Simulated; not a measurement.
# Decaying states in the gap of Rb2NaAlCl3F3

Aim: relax a made-up compound, Rb2NaAlCl3F3, and see how good a tunnel barrier it would be. It is built by putting Cl for part of the F in the Rb2NaAlF6 structure of space group Fm-3m, with the volume rescaled by atomic radii. The parent structure comes from the Materials Project.

Program: an electronic-structure code. Level of theory: r2SCAN DFT, plane waves, PAW files, in the first sound run; inputs show where later runs differ. Results are calculated unless marked as measured.

This is a report of a sequence of runs, with most program output left out.

The structure was built from a prototype and need not be the compound's stable phase.

## Step 1: Set-up

The structure is orthorhombic, space group Fmm2 (No. 42). Conventional cell: a = 8.913 Å, b = 8.913 Å, c = 8.913 Å, α = 90.00°, β = 90.00°, γ = 90.00°. Nearest to Rb lie 6 F at 3.16 Å and 6 Cl at 3.16 Å. Nearest to Na lie 3 Cl at 2.51 Å and 3 F at 2.51 Å. Nearest to Al lie 3 Cl at 1.95 Å and 3 F at 1.95 Å. Nearest to Cl lie 1 Al at 1.95 Å and 1 Na at 2.51 Å and 4 Rb at 3.16 Å. Cl has 1 Al at 1.95 Å and 1 Na at 2.51 Å and 4 Rb at 3.16 Å nearest. Nearest to F lie 1 Al at 1.95 Å and 1 Na at 2.51 Å and 4 Rb at 3.16 Å. It derives from Rb2NaAlF6. Cl for part of the F in the Rb2NaAlF6 structure of space group Fm-3m. Farther neighbours and most contacts between anions are not listed.

## Step 2: Relaxing the new crystal

The substituted atoms don't fit the parent's cell, so cell and atoms relax together. A small smearing keeps the run stable in case the gap closes on the way.

input.yaml reads:

```yaml
crystal:
  lattice:
    - [0.0, 4.4567403532, 4.4567403532]
    - [4.4567403532, 0.0, 4.4567403532]
    - [4.4567403532, 4.4567403532, 0.0]
  atoms:
    - { symbol: Rb, position: [0.75, 0.75, 0.75] }
    - { symbol: Rb, position: [0.25, 0.25, 0.25] }
    - { symbol: Na, position: [0.5, 0.5, 0.5] }
    - { symbol: Al, position: [0.0, 0.0, 0.0] }
    - { symbol: Cl, position: [0.781097, 0.218903, 0.218903] }
    - { symbol: Cl, position: [0.218903, 0.218903, 0.781097] }
    - { symbol: F, position: [0.218903, 0.781097, 0.781097] }
    - { symbol: F, position: [0.218903, 0.781097, 0.218903] }
    - { symbol: F, position: [0.781097, 0.218903, 0.781097] }
    - { symbol: Cl, position: [0.781097, 0.781097, 0.218903] }
kpoints:
  mp_grid: { grid: [4, 4, 4] }
scf:
  occupations: { method: gaussian, width: 0.03 }
hamiltonian:
  xc: r2scan
output:
  forces: true
  stress: true
relax:
  f_tol: 0.02
  max_steps: 60
  cell: {}
```

Launch:

```
dft run input.yaml --threads 2 --pin off --max-ram 4096MiB --backend cpu --events-out ev --progress --plain --runs-dir out
```

It took 3.7 min on 2 threads of Arm Neoverse V2, shared host; peak memory 1 GiB; 7.4 min of CPU time.

Relaxation path:

```
step  energy less that of the first step (eV)  largest force component (eV/Å)  pressure (GPa)  volume (Å³)
   1                                   0.0000                          6.8308           14.29       177.04
   2                                  -2.7716                          2.3861            3.05       190.75
   3                                  -3.3956                          1.4089            0.42       200.08
   4                                  -3.6949                          0.5748            1.13       197.83
   5                                  -3.7439                          0.2251           -0.78       211.97
   6                                  -3.7750                          0.0994            0.13       206.81
   7                                  -3.7802                          0.1495            0.02       207.52
   8                                  -3.7880                          0.1215           -0.01       208.74
   9                                  -3.7895                          0.0398            0.02       209.53
  10                                  -3.7901                          0.0149           -0.04       209.49
  11                                  -3.7901                          0.0121           -0.02       209.43
 12*                                  -3.8095                          0.0124            0.14       209.43
  13                                  -3.8113                          0.0300            0.00       211.44
  14                                  -3.8114                          0.0179            0.01       211.55
 15*                                  -3.8119                          0.0180            0.01       211.55
```

Relaxation steps marked * repeat the geometry before them on a plane-wave basis chosen anew for their cell, so energy and pressure can jump there.

Forces are held to the 4 operations that the run works with; a distortion that breaks them can't arise in this run.

| cell as run | before | after | change |
| --- | --- | --- | --- |
| a (Å) | 6.303 | 6.537 | +3.7 % |
| b (Å) | 6.303 | 7.211 | +14.4 % |
| c (Å) | 6.303 | 6.510 | +3.3 % |
| α (°) | 60.00 | 56.63 | -5.6 % |
| β (°) | 60.00 | 67.10 | +11.8 % |
| γ (°) | 60.00 | 56.27 | -6.2 % |
| volume (Å³/atom) | 17.70 | 21.15 | +19.5 % |

The atoms that moved most (Å, as changes of fractional coordinates times the final cell):

| atom | dx | dy | dz | length |
| --- | --- | --- | --- | --- |
| F7 | 0.281 | 0.000 | 0.000 | 0.281 |
| Al4 | -0.184 | 0.000 | 0.000 | 0.184 |
| Cl6 | -0.041 | 0.000 | 0.171 | 0.176 |
| Cl10 | -0.041 | 0.000 | -0.171 | 0.176 |
| Cl5 | 0.107 | 0.000 | 0.000 | 0.107 |
| F9 | -0.037 | 0.037 | 0.000 | 0.052 |
| F8 | -0.037 | -0.037 | 0.000 | 0.052 |
| Na3 | -0.017 | 0.000 | 0.000 | 0.017 |

Final coordinates:

```cif
data_structure
_symmetry_space_group_name_H-M 'P 1'
_symmetry_Int_Tables_number 1
_cell_length_a 6.5366
_cell_length_b 7.2108
_cell_length_c 6.5097
_cell_angle_alpha 56.625
_cell_angle_beta 67.105
_cell_angle_gamma 56.270
_cell_volume 211.55
loop_
_atom_site_label
_atom_site_type_symbol
_atom_site_fract_x
_atom_site_fract_y
_atom_site_fract_z
_atom_site_occupancy
Rb1 Rb 0.75148 0.74852 0.74852 1
Rb2 Rb 0.25148 0.24852 0.24852 1
Na3 Na 0.50172 0.49828 0.49828 1
Al4 Al 0.01815 0.98185 0.98185 1
Cl5 Cl 0.77058 0.22942 0.22942 1
Cl6 Cl 0.23968 0.23162 0.76032 1
F7 F 0.19127 0.80873 0.80873 1
F8 F 0.21800 0.78200 0.21074 1
F9 F 0.78926 0.21074 0.78200 1
Cl10 Cl 0.76838 0.76032 0.23162 1
```

Numbers from this step:

```yaml
free_energy: -14283.4766 eV
fermi_energy: 4.654 eV
pressure: 0.01135 GPa
```

The largest force component on a free atom ends at 0.018 eV/Å.

## Step 3: Band edges

The energy window and the wavevectors of the next steps follow from the band edges, so these are searched first, off the mesh as well.

input.yaml reads:

```yaml
crystal:
  lattice:
    - [0.0, 4.0687182906, 5.1159258247]
    - [5.0815697433, 0.0, 5.1159258247]
    - [5.0815697433, 4.0687182906, 0.0]
  atoms:
    - { symbol: Rb, position: [0.7514805268, 0.7485194732, 0.7485194732] }
    - { symbol: Rb, position: [0.2514805268, 0.2485194732, 0.2485194732] }
    - { symbol: Na, position: [0.5017175802, 0.4982824198, 0.4982824198] }
    - { symbol: Al, position: [0.0181505545, -0.0181505545, -0.0181505545] }
    - { symbol: Cl, position: [0.7705765237, 0.2294234763, 0.2294234763] }
    - { symbol: Cl, position: [0.2396782777, 0.2316173194, 0.7603217223] }
    - { symbol: F, position: [0.1912668423, 0.8087331577, 0.8087331577] }
    - { symbol: F, position: [0.2180016082, 0.7819983918, 0.2107351208] }
    - { symbol: F, position: [0.7892648792, 0.2107351208, 0.7819983918] }
    - { symbol: Cl, position: [0.7683826806, 0.7603217223, 0.2316173194] }
kpoints:
  mp_grid: { grid: [6, 6, 6] }
  band_path: { path: [VBM, CBM], npoints: 30 }
scf:
  occupations: { method: fixed }
hamiltonian:
  xc: r2scan
output:
  eigenvalues: true
  write_potential: true
  write_density: true
  volumetric_format: npy
  elf: true
```

The job ended after 98 s (2 threads; peak memory 1.1 GiB).

Numbers from this step:

```yaml
fermi_energy: 1.780 eV
gap_on_the_k_mesh: 5.749 eV
gap_on_path: 5.749 eV, by band count; negative where bands overlap
direct_gap_on_path: 5.749 eV
edge_places_on_path: 0, 0 1/A along the path
```

Levels at VBM (eV): -5.18, -3.86, -3.62, -3.49, -2.99, -2.79, -2.48, -2.37, -1.71, -1.59, -1.27, -1.06, -0.86, -0.54, -0.45, -0.32, -0.21, 0.00, 5.75, 7.08, 7.82, 7.85.

Electrostatic potential energy in the ac plane of the cell as run, not the conventional one, at fractional y = 0.229, with atoms of Rb and Cl and F within 0.2 Å of it. With pseudopotentials it is smooth inside the atoms' cores, unlike the true potential.

Values in eV, 9 rows by 16 columns, each cell a mean:
```
  6   5   1  -1   3   7   8   8   8   9   9   6   5   6   5   6
  5   0 -27 -43 -37 -14   4   8   8   9   6 -20 -33 -21   1   6
  8   5 -10 -35 -44 -32  -4   6   8   8   8  -1 -21 -25  -3   8
  8   8   7   4  -1   0   5   7   7   7   7   8   8   9   9   9
  7   5   4   4   5   6   7   8   8   8   7   7   8   9   9   8
  5   0 -16 -32 -27  -9   3   7   8   7   0  -8  -6   3   8   8
  6   0 -26 -52 -53 -49 -17   2   7   6 -12 -40 -48 -35  -6   6
  8   6   0 -18 -34 -36 -15   1   6   7   4 -14 -33 -35 -14   5
  8   8   7   6   4   2   3   5   7   8   9   8   5   2   4   7
```
Columns run along a (6.5 Å; values clipped at the 3rd and 97th percentile), rows up along c (6.5 Å). Atoms in or near the plane, at fractional coordinates: Rb at (0.25, 0.25), Cl at (0.77, 0.23), Cl at (0.24, 0.76), F at (0.79, 0.78).

ELF in the ac plane of the cell as run, not the conventional one, at fractional y = 0.229, with atoms of Rb and Cl and F within 0.2 Å of it. It is the smooth field of the valence electrons, not physical close to the nuclei.

Ten even steps from '_' (0.01) to '@' (0.87), each cell a mean:
```
..==##%%##==..________::--::......__
==%%@@@@@@@@##--____..++%%%%**==..__
==@@@@%%%%@@@@##::__..**@@%%%%%%==..
::%%@@##==##@@@@++____++@@%%**%%##::
__**@@%%**##@@@@##..__::##@@%%@@%%--
__::##@@@@@@@@@@##::____--##%%%%##--
____--##@@@@@@%%**..______::==++++::
______..--++****::____________....__
__..::::........____..--==--..______
..++%%%%%%++::____..++##%%%%##==..__
..##@@@@@@@@%%--__::##@@@@@@@@%%++__
__**@@%%++##@@##..::%%@@@@%%@@@@%%--
__==@@%%::::%%@@==..**@@@@++++@@@@**
::..##@@%%**@@@@**__--@@@@##++%%@@%%
--__::##@@@@@@@@**....**@@@@@@@@@@%%
..____..==##%%##==____..==##@@@@@@**
__..::::____....__________..--++++::
```
Columns run along a (6.5 Å), rows up along c (6.5 Å). Atoms in or near the plane, at fractional coordinates: Rb at (0.25, 0.25), Cl at (0.77, 0.23), Cl at (0.24, 0.76), F at (0.79, 0.78).

Valence density in the ac plane of the cell as run, not the conventional one, at fractional y = 0.229, with atoms of Rb and Cl and F within 0.2 Å of it. It is the smooth field of the valence electrons, not physical close to the nuclei.

Ten steps, logarithmic in the rise over the least value, from '0' (0 e/Å³) to '9' (11 e/Å³), each cell a mean:
```
122221000000121111
134543200002454211
235655420002688631
135535531002699842
124555541001378852
012455532000135531
001234321000011210
000112210000000000
001111000000100000
013332100012222100
024555310023444210
125666531124555431
124655642124644542
113566652113554553
101345542001355543
100123321000134432
101111100000012221
```
Columns run along a (6.5 Å), rows up along c (6.5 Å). Atoms in or near the plane, at fractional coordinates: Rb at (0.25, 0.25), Cl at (0.77, 0.23), Cl at (0.24, 0.76), F at (0.79, 0.78).

The searched edges give 5.75 eV, as on the mesh.

## Step 4: Complex bands

This step: r2SCAN DFT, plane waves, PAW files; complex bands by layer matching along the plane's normal.

The same crystal is laid in a cell whose first two vectors span the (100) plane (indices of the standard conventional cell, whose axes can be ordered otherwise than in the bulk input). At fixed energy and wavevector in the plane the solver finds all kz, real and complex. A few wavevectors are listed, (0, 0) and (0.5, 0) in units of the plane's reciprocal vectors; the slowest state needn't be among them.

input.yaml reads:

```yaml
crystal:
  lattice:
    - [6.509748043, 0.0, 0.0]
    - [-1.42369297, 6.352158524, 0.0]
    - [2.543027536, 3.176079262, 5.115925825]
  atoms:
    - { symbol: Rb, position: [0.7514805268, 0.2485194732, 0.5] }
    - { symbol: Rb, position: [0.2514805268, 0.7485194732, 0.5] }
    - { symbol: Na, position: [0.5017175802, 0.4982824198, 0.0] }
    - { symbol: Al, position: [0.0181505545, 0.9818494455, 0.0] }
    - { symbol: Cl, position: [0.7705765237, 0.2294234763, 0.0] }
    - { symbol: Cl, position: [0.2396782777, 0.2316173194, 0.5287044029] }
    - { symbol: F, position: [0.1912668423, 0.8087331577, 0.0] }
    - { symbol: F, position: [0.2180016082, 0.2107351208, 0.0] }
    - { symbol: F, position: [0.7892648792, 0.7819983918, 0.0] }
    - { symbol: Cl, position: [0.7683826806, 0.7603217223, 0.4712955971] }
kpoints:
  mp_grid: { grid: [6, 6, 6] }
scf:
  occupations: { method: fixed }
hamiltonian:
  xc: r2scan
output:
  eigenvalues: true
  transmission:
    leads: [[0, 0]]
    kpoints: [[0.0, 0.0], [0.5, 0.0]]
    e_range: [-1.0, 6.75]
    de: 0.15
```

The job ended after 3.8 min (2 threads; peak memory 2.3 GiB; 7.4 min of CPU time).

Numbers from this step:

```yaml
level_to_which_the_leads_are_filled: 2.874 eV from the Fermi level
decay_constant_at_the_filling_level_zone_centre: 0.4257 Å⁻¹
decay_constant_at_the_filling_level_slowest_listed_point: 0.4257 Å⁻¹
```

K parallel (0, 0); values up to 1.5 1/Å, a degenerate pair printed once or twice; energies at which all values exceed this have no row. Im kz of the slowest decaying states against energy, zero at the highest filled level on the SCF mesh:

```csv
energy (eV),decay 1 (Å⁻¹),decay 2 (Å⁻¹),decay 3 (Å⁻¹),decay 4 (Å⁻¹)
-1.00,0.237,0.442,0.558,0.679
-0.55,0.285,0.298,0.468,0.675
-0.25,0.168,0.366,0.379,0.739
0.05,0.104,0.351,0.358,0.411
0.20,0.198,0.413,0.419,0.572
0.50,0.288,0.470,0.489,0.611
0.95,0.359,0.521,0.554,0.626
1.25,0.388,0.545,0.582,0.642
1.70,0.414,0.569,0.611,0.660
2.00,0.424,0.570,0.591,0.624
2.45,0.430,0.566,0.616,0.637
2.90,0.426,0.562,0.630,0.646
3.20,0.418,0.558,0.637,0.649
3.65,0.398,0.548,0.648,0.651
3.95,0.380,0.539,0.645,0.647
4.40,0.343,0.523,0.625,0.631
4.70,0.310,0.510,0.607,0.619
5.15,0.242,0.485,0.576,0.587
5.45,0.175,0.466,0.551,0.560
5.90,0.429,0.509,0.514,0.579
6.20,0.395,0.456,0.478,0.494
6.65,0.304,0.377,0.414,0.467
```

K parallel (0.5, 0); values up to 1.5 1/Å, a degenerate pair printed once or twice; energies at which all values exceed this have no row. Im kz of the slowest decaying states against energy, zero at the highest filled level on the SCF mesh:

```
energy (eV)  decay 1 (Å⁻¹)  decay 2 (Å⁻¹)  decay 3 (Å⁻¹)  decay 4 (Å⁻¹)
     -1.000         0.0795          0.190          0.518          0.785
     -0.550          0.122          0.527          0.527          0.775
      0.050          0.272          0.272          0.547          0.823
      0.500          0.408          0.611          0.810          0.904
      0.950          0.480          0.653          0.827          0.923
      1.550          0.538          0.689          0.832          0.926
      2.000          0.565          0.708          0.825          0.926
      2.450          0.583          0.722          0.810          0.924
      3.050          0.596          0.736          0.779          0.916
      3.500          0.600          0.744          0.748          0.906
      3.950          0.599          0.712          0.750          0.891
      4.550          0.590          0.653          0.762          0.862
      5.000          0.579          0.602          0.790          0.860
      5.450          0.541          0.565          0.765          0.852
      6.050          0.441          0.539          0.731          0.826
      6.500          0.337          0.515          0.702          0.772
```

At the listed wavevectors the last open channel is at -0.10 eV and the next at +5.75 eV on the grid. At +2.90 eV, the grid energy nearest the filling level (the middle of the gap on the SCF mesh), the slowest state at the listed wavevectors decays with κ = 0.426 Å⁻¹, its amplitude falling by e over 2.3 Å. Through 1 nm of this crystal that state's transmission falls by exp(−2 × 0.426 Å⁻¹ × 10 Å) = 2.0e-4.

## Step 5: Band edges at another level, cutoff 1500 eV

This step: r2SCAN DFT, plane waves, JTH PAW files.

The edges again with JTH files, at the same atoms. Against that run the cutoff is 1500 eV against 500.

input.yaml reads:

```yaml
crystal:
  lattice:
    - [0.0, 4.0687182906, 5.1159258247]
    - [5.0815697433, 0.0, 5.1159258247]
    - [5.0815697433, 4.0687182906, 0.0]
  atoms:
    - { symbol: Rb, position: [0.7514805268, 0.7485194732, 0.7485194732] }
    - { symbol: Rb, position: [0.2514805268, 0.2485194732, 0.2485194732] }
    - { symbol: Na, position: [0.5017175802, 0.4982824198, 0.4982824198] }
    - { symbol: Al, position: [0.0181505545, -0.0181505545, -0.0181505545] }
    - { symbol: Cl, position: [0.7705765237, 0.2294234763, 0.2294234763] }
    - { symbol: Cl, position: [0.2396782777, 0.2316173194, 0.7603217223] }
    - { symbol: F, position: [0.1912668423, 0.8087331577, 0.8087331577] }
    - { symbol: F, position: [0.2180016082, 0.7819983918, 0.2107351208] }
    - { symbol: F, position: [0.7892648792, 0.2107351208, 0.7819983918] }
    - { symbol: Cl, position: [0.7683826806, 0.7603217223, 0.2316173194] }
kpoints:
  mp_grid: { grid: [6, 6, 6] }
  band_path: { path: [VBM, CBM], npoints: 30 }
scf:
  occupations: { method: fixed }
hamiltonian:
  xc: r2scan
  pseudopotentials: { kind: paw, source: jth }
output:
  eigenvalues: true
```

It took 13 min on 2 threads; peak memory 3.6 GiB.

This step gave:

- free energy: -14276.6348 eV
- Fermi energy: 1.859 eV
- gap on the k-mesh: 5.741 eV
- gap on path: 5.741 eV, by band count; negative where bands overlap
- direct gap on path: 5.741 eV

Levels at VBM (eV): -5.19, -3.86, -3.63, -3.50, -2.99, -2.79, -2.48, -2.37, -1.71, -1.59, -1.28, -1.06, -0.86, -0.54, -0.45, -0.32, -0.21, 0.00, 5.74, 7.14, 7.86, 7.88.

The searched edges give 5.74 eV, as on the mesh.

## Step 6: Complex bands at another level

This step: r2SCAN DFT, plane waves, JTH PAW files; complex bands by layer matching along the plane's normal.

The complex bands at that level, over its own gap, at (0, 0) and (0.5, 0).

input.yaml reads:

```yaml
crystal:
  lattice:
    - [6.509748043, 0.0, 0.0]
    - [-1.42369297, 6.352158524, 0.0]
    - [2.543027536, 3.176079262, 5.115925825]
  atoms:
    - { symbol: Rb, position: [0.7514805268, 0.2485194732, 0.5] }
    - { symbol: Rb, position: [0.2514805268, 0.7485194732, 0.5] }
    - { symbol: Na, position: [0.5017175802, 0.4982824198, 0.0] }
    - { symbol: Al, position: [0.0181505545, 0.9818494455, 0.0] }
    - { symbol: Cl, position: [0.7705765237, 0.2294234763, 0.0] }
    - { symbol: Cl, position: [0.2396782777, 0.2316173194, 0.5287044029] }
    - { symbol: F, position: [0.1912668423, 0.8087331577, 0.0] }
    - { symbol: F, position: [0.2180016082, 0.2107351208, 0.0] }
    - { symbol: F, position: [0.7892648792, 0.7819983918, 0.0] }
    - { symbol: Cl, position: [0.7683826806, 0.7603217223, 0.4712955971] }
kpoints:
  mp_grid: { grid: [6, 6, 6] }
scf:
  occupations: { method: fixed }
hamiltonian:
  xc: r2scan
  pseudopotentials: { kind: paw, source: jth }
output:
  eigenvalues: true
  transmission:
    leads: [[0, 0]]
    kpoints: [[0.0, 0.0], [0.5, 0.0]]
    e_range: [-1.0, 6.74]
    de: 0.15
```

The job ended after 1.1 s (2 threads; peak memory 0.32 GiB).

The run ended with an error.

The program's message: “Error: memory limit exceeded: the `transmission` phase of `transmission` needs 18.52 GiB against the run's memory maximum of 4.00 GiB; largest carriers: transmission 16.23 GiB, source scf tables 1.98 …”

## Step 7: Outcome

* band gap: 5.75 eV
* least decay constant at mid-gap, normal to (100): 0.426 Å⁻¹

With r2SCAN, the slowest decay at the wavevectors tried is κ = 0.426 Å⁻¹, normal to (100). Through such a film the transmission near mid-gap falls as exp(−2κd), a factor of ten every 2.7 Å. A free electron under a barrier of half the gap would need a mass of 0.24 mₑ to decay at this rate. The compound is made up by substitution; its stability against other phases and against distortions of the cell's symmetry was not tested. r2SCAN still narrows gaps, if less than LDA and GGA do, so real decay constants are likely larger.

[Logs are printed without paths, hosts, clocks, repeated set-up lines and the standing remarks that a program may print on its own settings, such as how far it seeks lower states.]

[Hosts, paths, dates, database ids (printed as entryN), source tags and the programs' standing remarks are cut or masked in the printed files.]

[New means built here by substitution; the compound itself may be known and measured.]
